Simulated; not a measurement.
Input for the program: R-CCSD(T)/cc-pVTZ on C3H7B (SMILES C=CBC), a point of a torsion scan.

Input for the program:
```yaml
crystal:
  periodic: [false, false, false]
  atoms:
    - {symbol: C, position_ang: [1.65177872, 0.57401766, 0.30233092]}
    - {symbol: C, position_ang: [1.07636566, -0.53720964, -0.15414071]}
    - {symbol: B, position_ang: [-0.42100447, -0.67719789, -0.52963331]}
    - {symbol: C, position_ang: [-1.54319412, 0.20369427, 0.13098031]}
    - {symbol: H, position_ang: [1.08565139, 1.47794307, 0.46271244]}
    - {symbol: H, position_ang: [2.70938256, 0.64478090, 0.50948405]}
    - {symbol: H, position_ang: [1.72759328, -1.39166246, -0.31602925]}
    - {symbol: H, position_ang: [-0.72970632, -1.47343372, -1.33603829]}
    - {symbol: H, position_ang: [-1.18891749, 0.91715344, 0.86999056]}
    - {symbol: H, position_ang: [-2.28274718, -0.43265552, 0.61700068]}
    - {symbol: H, position_ang: [-2.09245880, 0.75413859, -0.63290421]}
basis:
  gaussian:
    orbitals: cc-pVTZ
magnetization: {spin_polarized: false}
correlation: {method: ccsd_t, electrons: outside_noble_gas}
scf: {lower_state_search: off}
```

The head of its log:

```
WARN dft: RAYON_NUM_THREADS=1 ignored (pool sized by the plan → 1); use --threads N
Functional definition: HF
these checks for a lower state are left out or cut short: stability, starts, cluster_reference, orbital_swaps, neighbouring_geometries, increment
integrals: 1.05 GiB planned
1222 factors; integrals over basis functions are off by at most 1.2e-3 eV
mean field: 0.54 GiB planned
mean field evaluation 1: about -3871.4461 eV, gradient 3.4e1 eV
mean field evaluation 2: about -3871.4472 eV, gradient 3.4e1 eV
mean field evaluation 4: about -3874.5760 eV, gradient 3.1e0 eV
mean field evaluation 8: about -3874.6141 eV, gradient 1.9e-1 eV
mean field -3874.61423179 eV, -142.3894467105 hartree, gradient 4.6e-6 eV, S^2 0.000000; 0 other end points of the search recorded, 0 dependent functions left out
4 core orbitals not correlated
reference -3874.61423179 eV, -142.3894467105 hartree; 11, 11 occupied and 203, 203 virtual orbitals, 1222 factors
```

Task: Give the final energy of this run.

Result: -143.0631 hartree (reference determinant -142.3894, T1 diagnostic 0.011).
